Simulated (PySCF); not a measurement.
Gas-phase reaction: 3 N₂ + 2 C₃H₆ (propylene) ⇌ 6 HCN + 3 H₂

Energies from PySCF, thermal terms from the rigid-rotor harmonic-oscillator model, ideal gas at 1 bar. 'Table' is the NASA 1993 thermochemical table (part measured, part estimated). † marks an energy on the PBE0/def2-TZVP geometry and frequencies; other levels use their own. CCSD(T) freezes the core. 6-31G* has spherical d functions here. All species are closed-shell singlets. CCSD(T) isn't extrapolated to the basis-set limit; its ΔH°(298 K) is 766.6 kJ in def2-SVP and 739.7 kJ in def2-TZVPP. The harmonic model lacks anharmonicity and excited electronic states, which grow with temperature; levels with a mode under 35 cm⁻¹ are left out. Internal rotation in C₃H₆ (propylene) is treated as a harmonic vibration of one conformer, which makes the entropy rough.

```json
[
 {"level": "table", "ΔH°(298 K), kJ": "770.6", "minus table": "-", "ΔG°(600 K), kJ": "464.8"},
 {"level": "BLYP/def2-TZVP†", "ΔH°(298 K), kJ": "643.0", "minus table": "-127.6", "ΔG°(600 K), kJ": "337.5"},
 {"level": "CCSD(T)/def2-SVP†", "ΔH°(298 K), kJ": "766.6", "minus table": "-4.0", "ΔG°(600 K), kJ": "461.0"},
 {"level": "HF/6-31G*", "ΔH°(298 K), kJ": "799.1", "minus table": "28.5", "ΔG°(600 K), kJ": "494.7"},
 {"level": "PBE/def2-TZVP†", "ΔH°(298 K), kJ": "767.5", "minus table": "-3.1", "ΔG°(600 K), kJ": "462.0"},
 {"level": "PBE0/def2-QZVP†", "ΔH°(298 K), kJ": "832.0", "minus table": "61.4", "ΔG°(600 K), kJ": "526.4"},
 {"level": "LDA/def2-TZVP†", "ΔH°(298 K), kJ": "906.4", "minus table": "135.8", "ΔG°(600 K), kJ": "600.9"},
 {"level": "ωB97X-V/def2-TZVP†", "ΔH°(298 K), kJ": "812.5", "minus table": "41.9", "ΔG°(600 K), kJ": "506.9"}
]
```
